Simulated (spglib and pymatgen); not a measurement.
Space group I4₁/amd, origin choice 1 (No. 141); a = 7.1257 Å, b = 7.1257 Å, c = 6.2875 Å, α = 90.00°, β = 90.00°, γ = 90.00°

```json
[
 {"atom": "Dy", "site": "4a", "symmetry": "-4m2", "x": "0.0000", "y": "0.0000", "z": "0.0000"},
 {"atom": "V", "site": "4b", "symmetry": "-4m2", "x": "0.0000", "y": "0.0000", "z": "0.5000"},
 {"atom": "O", "site": "16h", "symmetry": ".m.", "x": "0.3152", "y": "0.0000", "z": "0.0752"}
]
```

Q: List all atoms of the conventional cell.

A: 24 atoms, in fractional coordinates:

```tsv
atom	x	y	z
Dy	0.0000	0.0000	0.0000
Dy	0.0000	0.5000	0.2500
Dy	0.5000	0.0000	0.7500
Dy	0.5000	0.5000	0.5000
V	0.0000	0.0000	0.5000
V	0.0000	0.5000	0.7500
V	0.5000	0.0000	0.2500
V	0.5000	0.5000	0.0000
O	0.0000	0.1848	0.3252
O	0.0000	0.3152	0.9248
O	0.0000	0.6848	0.9248
O	0.0000	0.8152	0.3252
O	0.1848	0.0000	0.6748
O	0.1848	0.5000	0.5752
O	0.3152	0.0000	0.0752
O	0.3152	0.5000	0.1748
O	0.5000	0.1848	0.4248
O	0.5000	0.3152	0.8252
O	0.5000	0.6848	0.8252
O	0.5000	0.8152	0.4248
O	0.6848	0.0000	0.0752
O	0.6848	0.5000	0.1748
O	0.8152	0.0000	0.6748
O	0.8152	0.5000	0.5752
```

Structure: Materials Project mp-18784, relaxed with DFT. By spglib and pymatgen, symprec 0.01 Å.
